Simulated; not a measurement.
Planning a run of the program on Al2O3 (Corundum). The input:

```yaml
crystal:
  lattice:
    - [2.38025, 1.3742379782, 4.3318666667]
    - [-2.38025, 1.3742379782, 4.3318666667]
    - [0.0, -2.7484759565, 4.3318666667]
  atoms:
    - { symbol: Al, position: [0.35216, 0.35216, 0.35216] }
    - { symbol: Al, position: [0.14784, 0.14784, 0.14784] }
    - { symbol: Al, position: [0.64784, 0.64784, 0.64784] }
    - { symbol: Al, position: [0.85216, 0.85216, 0.85216] }
    - { symbol: O, position: [0.55668, 0.94332, 0.25] }
    - { symbol: O, position: [0.25, 0.55668, 0.94332] }
    - { symbol: O, position: [0.94332, 0.25, 0.55668] }
    - { symbol: O, position: [0.44332, 0.05668, 0.75] }
    - { symbol: O, position: [0.75, 0.44332, 0.05668] }
    - { symbol: O, position: [0.05668, 0.75, 0.44332] }
kpoints:
  mp_grid: { grid: [4, 4, 4] }
hamiltonian:
  xc: pbe
  pseudopotentials: { kind: paw, paw: { folder: soft_1 } }
scf:
  occupations: { method: fixed }
gw:
  n_empty_bands: 253
  ecut_chi: 150
  qp_bands: [v1, c1]
  screening: { model: contour_deformation }
  bse:
    transition_bands: [v12, c2]
    qp_source: gw
    spin: both
    broadening: 0.15
    e_max: 13
    de: 0.1
    n_excitons: 12
```

```sh
dft run input.yaml --threads 3 --pin off --max-ram 92160MiB --backend cuda --events-out ev --progress --plain --runs-dir out --devices 1 --max-vram 13GiB
```

Q: Estimate wall time and host memory on 1 × NVIDIA H100 80GB HBM3 (shared by 6 runs) with 3 threads of AMD EPYC 7R13 (Zen 3), shared host.

It took 45 s; on shared hardware allow 22 s to 90 s. Peak host memory was 1.4 GiB. The sizes that set the cost: 1653 plane waves a state, 13 irreducible k points, 277 bands summed, 339 plane waves in the screening, 1542 rows in the electron-hole matrix and 7 SCF cycles.

The kernel grows as the square of the matrix size, and full diagonalisation as its cube.

[Paths, hosts, dates, memory and timing lines, banners, echoed tables and standing remarks are left out of the program output.]

[Logs are printed without paths, hosts, clocks, repeated set-up lines and the standing remarks that a program may print on its own settings, such as how far it seeks lower states.]

[Runs of the session that timed out or met a known fault of the program may be left out.]

[Cells called generated may have been cut or substituted from an entry of the Crystallography Open Database or the Materials Project.]

[Hosts, paths, dates, database ids (printed as entryN), source tags and the programs' standing remarks are cut or masked in the printed files.]
